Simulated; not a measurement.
A user runs the program on a (100) slab of GaP (cut from a parent of space group no. 216; 4 atoms in the cell) and asks whether the run is sound. The aim is a self-consistent single point with DFT, PBE, plane waves, default PAW files.

Cell that was meant: a = 3.8125 Å, b = 5.3917 Å, c = 18.0887 Å, α = 90.00°, β = 90.00°, γ = 135.00°.

Part of the input:

Input for the program:
```yaml
    - { symbol: P, position: [0.50000000, 0.50000000, 0.53767300] }
kpoints:
  mp_grid:
    grid: [1, 1, 1]
hamiltonian:
  xc: pbe
  pseudopotentials:
```

The program printed (abridged):

```
WARN basis.ecutwfc = 420 eV, the default
WARN dft: RAYON_NUM_THREADS=1 ignored (pool sized by the plan → 1); use --threads N
   [... lines left out ...]
Bands: 22, of which v1, the nominal top of the filled ones, is band 18 counted from 1 (17 counted from 0)
Symmetry: 4 space group operations
Space group: Pmm2 (ITA 25), of the structure as read, at distance tolerance 6.4e-5 Å
k-points: 1
Initial density: superposition of atomic densities (neutral atoms: chi_scale 0, normalization atom), corrected by the library's trained network
Initial wavefunctions: pseudopotential atomic-orbital guess
Eigensolver: davidson
Functional: x = pbe(κ = 0.804, μ = 0.2195149727645171), c = pbe(β = 0.06672455060314922)
SCF iter   1: F=—  HF=-9068.747295 eV  |F-HF|=—  |Δ(HF+E_count)|=         —  Δρ=2.23e-2  dr2=6.02e0  ethr=1.77e-3  p=0.155 e·Å  D=1.06e-1 V/Å  ΔV_dip=-1.92 eV  dr2_dipole=2.24e0  V_vac-E_F(+/−)=3.69/5.61 eV  ⟨swp⟩=7.0  Hψ=116  notcnv=0
all-band conjugate gradients solve this SCF's bands
efield: sawtooth ramp at fractional position 0.9500 (placed from the atoms, in the widest stretch of the axis that holds none …
   [... lines left out ...]
SCF iter  16: F=—  HF=-9068.074567 eV  |F-HF|=—  |Δ(HF+E_count)|=   1.85e-8  S|Δr|=    0.00e0  Δρ=5.97e-6  dr2=3.97e-7  ethr=5.02e-9  p=0.001 e·Å  D=7.22e-4 V/Å  ΔV_dip=-0.01 eV  dr2_dipole=1.35e-7  V_vac-E_F(+/−)=5.55/5.56 eV  ⟨swp⟩=1.0  Hψ=22  notcnv=0
SCF iter  17: F=-9068.074567 eV  HF=-9068.074567 eV  |F-HF|=2.39e-8  |Δ(HF+E_count)|=   5.04e-9  S|Δr|=    0.00e0  Δρ=1.58e-6  dr2=2.17e-8  ethr=2.78e-10  p=0.001 e·Å  D=7.31e-4 V/Å  ΔV_dip=-0.01 eV  dr2_dipole=6.81e-9  V_vac-E_F(+/−)=5.55/5.56 eV  [...]
SCF 1 converged in 17 iterations: F = -9068.074567 eV  dr2 = 2.17e-8
Stability not checked (fill_not_monotonic)
Free energy (F): -9068.074567 eV
Internal energy: -9068.004834 eV  (E = F + TS)
E sigma→0 (E₀):  -9068.057134 eV
Entropy (-TS):   -0.069733 eV (-17.433 meV/atom)
Fermi energy:    -1.268814 eV
Dipole field:    D = 0.000828 V/Å  (p = 0.001203 e·Å, saw-weighted, corrected)
Work function:   Φ+ = 5.5497 eV   Φ− = 5.5647 eV
Levels:          The Fermi level and band energies are counted from a zero that moves with the ramp; work functions are not
--- Forces (eV/Å), atoms counted from 1 ---
  atom   1  Ga     0.00000000     0.00000000     2.11057621
  atom   2  Ga    -0.00000000     0.00000000    -1.36203309
  atom   3  P     -0.00000000     0.00000000    -0.32587519
  atom   4  P     -0.00000000     0.00000000    -0.42265108
```

Problem. Can these results be used? Check the input.

Solution. The run is not sound. The fault is a single k-point for a small metallic cell. One k-point cannot sample the Fermi surface of a small cell. To fix it, use a converged k-point mesh. The run converged in 17 iterations without an error; against the sound input the free energy rises by 1.93 eV/atom and the largest force goes from 0.908 to 2.111 eV/Å.

An input that runs soundly differs in these lines (not the only fix; some lines may just follow from the change or write a value another way):
```diff
-    grid: [1, 1, 1]
+    grid: [10, 10, 1]
```

With that input, the run converged in 10 iterations: free energy E − TS (on the zero of these files) -9075.8048 eV; Fermi level (on the code's own zero) -1.39 eV; largest force (vector length) 0.908 eV/Å (DFT, PBE, plane waves, default PAW files).

On the sound input: the starting cell comes from a database of computed structures (which also holds hypothetical and non-ambient phases and stackings), without a prior relaxation at this level. The slab is cut from that crystal, and its faces are unrelaxed. Its lattice was rescaled in the plane by a random factor within 2.5 % of one. Spin polarisation is off, though cut faces can carry moments; the slab shows no gap.
